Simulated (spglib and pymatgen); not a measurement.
**BaLu₂Si₃O₁₀ in P2₁/m**

Space group P2₁/m (No. 11); a = 5.399 Å, b = 12.206 Å, c = 6.813 Å, α = 90.00°, β = 106.29°, γ = 90.00°

```json
[
 {"atom": "Ba", "site": "2e", "symmetry": "m", "x": "0.2383", "y": "0.2500", "z": "0.9826"},
 {"atom": "Lu", "site": "4f", "symmetry": "1", "x": "0.8433", "y": "0.0999", "z": "0.3199"},
 {"atom": "Si", "site": "2e", "symmetry": "m", "x": "0.4196", "y": "0.2500", "z": "0.5142"},
 {"atom": "Si", "site": "4f", "symmetry": "1", "x": "0.3033", "y": "0.5598", "z": "0.2102"},
 {"atom": "O", "site": "2e", "symmetry": "m", "x": "0.6360", "y": "0.2500", "z": "0.3885"},
 {"atom": "O", "site": "2e", "symmetry": "m", "x": "0.1223", "y": "0.2500", "z": "0.3705"},
 {"atom": "O", "site": "4f", "symmetry": "1", "x": "0.4541", "y": "0.1433", "z": "0.6677"},
 {"atom": "O", "site": "4f", "symmetry": "1", "x": "0.4447", "y": "0.0554", "z": "0.1951"},
 {"atom": "O", "site": "4f", "symmetry": "1", "x": "0.8400", "y": "0.1203", "z": "0.0046"},
 {"atom": "O", "site": "4f", "symmetry": "1", "x": "0.0990", "y": "0.5486", "z": "0.3515"}
]
```

### Question
List all atoms of the conventional cell.

### Answer
32 atoms, in fractional coordinates:

```csv
atom,x,y,z
Ba,0.2383,0.2500,0.9826
Ba,0.7617,0.7500,0.0174
Lu,0.1567,0.5999,0.6801
Lu,0.1567,0.9001,0.6801
Lu,0.8433,0.0999,0.3199
Lu,0.8433,0.4001,0.3199
Si,0.4196,0.2500,0.5142
Si,0.5804,0.7500,0.4858
Si,0.3033,0.5598,0.2102
Si,0.3033,0.9402,0.2102
Si,0.6967,0.0598,0.7898
Si,0.6967,0.4402,0.7898
O,0.3640,0.7500,0.6115
O,0.6360,0.2500,0.3885
O,0.1223,0.2500,0.3705
O,0.8777,0.7500,0.6295
O,0.4541,0.1433,0.6677
O,0.4541,0.3567,0.6677
O,0.5459,0.6433,0.3323
O,0.5459,0.8567,0.3323
O,0.4447,0.0554,0.1951
O,0.4447,0.4446,0.1951
O,0.5553,0.5554,0.8049
O,0.5553,0.9446,0.8049
O,0.1600,0.6203,0.9954
O,0.1600,0.8797,0.9954
O,0.8400,0.1203,0.0046
O,0.8400,0.3797,0.0046
O,0.0990,0.5486,0.3515
O,0.0990,0.9514,0.3515
O,0.9010,0.0486,0.6485
O,0.9010,0.4514,0.6485
```

Structure: Materials Project mp-1194557, relaxed with DFT. Worked out with spglib and pymatgen to 0.01 Å.
